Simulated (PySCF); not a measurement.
Gas-phase reaction: 2 CH₃SH + 2 C₂H₄ ⇌ S₂ + 2 C₃H₈

Computed with PySCF and rigid-rotor harmonic-oscillator thermochemistry at 1 bar. † marks an energy on the PBE0/def2-TZVP geometry and frequencies; other levels use their own. 6-31G* has spherical d functions here. Open shells (unrestricted): S₂ (multiplicity 3); the rest are closed-shell singlets. B3LYP is the form with VWN-RPA correlation.

B3LYP/def2-TZVP† gives ΔH°(298 K) = -140 kJ.

**Question.** What do PBE/def2-SVP, HF/6-31G*, M06-2X/def2-TZVP† give?

**Answer.** PBE/def2-SVP: -189 kJ; HF/6-31G*: -179 kJ; M06-2X/def2-TZVP†: -153 kJ. For scale, ΔH°(298 K) is -140 kJ at this level, -142 kJ at ωB97M-V/def2-TZVP†, and runs from -253 to -125 kJ over the 20 levels computed.
